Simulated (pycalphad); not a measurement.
CALPHAD calculation (pycalphad, COST 507 light-alloy database (1999)), 1 atm. The database dates from 1999; later assessments differ in places, in temperatures and in the compounds included. Kinetics are ignored, which matters at the lower temperatures.

Molar enthalpy of Zn-1.52Al (at.%) in equilibrium (SER reference):

```csv
T (°C),H (kJ/mol),phases
577,23.26,liquid
537,22.00,liquid
497,20.75,liquid
457,19.49,liquid
437,18.87,liquid
417,18.24,liquid
397,10.50,hcp (Zn)
377,9.91,hcp (Zn)
337,8.76,hcp (Zn)
297,7.62,hcp (Zn)
257,6.45,hcp (Zn) + fcc
217,5.24,hcp (Zn) + fcc
177,4.08,hcp (Zn) + fcc
137,2.96,hcp (Zn) + fcc
97,1.88,hcp (Zn) + fcc
57,0.82,hcp (Zn) + fcc
```

Cooling from 417 °C to 397 °C, across the freezing range, releases 7.7 kJ/mol, or 120 J/g. The slope is 31 J/(mol K) in the liquid and 29 J/(mol K) just below the solidus, where it includes any heat of precipitation. Liquidus 414 °C, solidus 401 °C. Changes were sought between steps of 20 K, so a narrower field can be missed.
